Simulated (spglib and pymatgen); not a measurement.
```cif
data_Cl24Gd4Na4Rb8
_chemical_formula_sum 'Rb8 Na4 Gd4 Cl24'
_space_group_name_H-M_alt 'Fm-3m'
_space_group_IT_number 225
_space_group_name_Hall '-F 4 2 3'
_cell_length_a 10.85238
_cell_length_b 10.85238
_cell_length_c 10.85238
_cell_angle_alpha 90.000
_cell_angle_beta 90.000
_cell_angle_gamma 90.000
loop_
_atom_site_label
_atom_site_type_symbol
_atom_site_symmetry_multiplicity
_atom_site_Wyckoff_symbol
_atom_site_fract_x
_atom_site_fract_y
_atom_site_fract_z
_atom_site_occupancy
Rb1 Rb 8 c 0.25000 0.25000 0.25000 1
Na1 Na 4 b 0.50000 0.50000 0.50000 1
Gd1 Gd 4 a 0.00000 0.00000 0.00000 1
Cl1 Cl 24 e 0.00000 0.00000 0.24536 1
```

### Question
With the formal charges Rb +1, Na +1, Gd +3, Cl -1, give the electrostatic site potentials and the Ewald energy per formula unit.

### Answer
Ewald energy -71.26 eV per Rb2NaGdCl6 (-6875 kJ/mol). Potentials: Rb (8c) -7.15 V, Na (4b) -11.34 V, Gd (4a) -21.53 V, Cl (24e) 8.71 V (zero of potential: the cell average). This is the point-charge term alone, without repulsion, polarisation or covalency.

The structure is the DFT-relaxed one (GGA, GGA+U or r2SCAN) of Materials Project entry mp-1114019. Analysis: spglib and pymatgen, 0.01 Å.
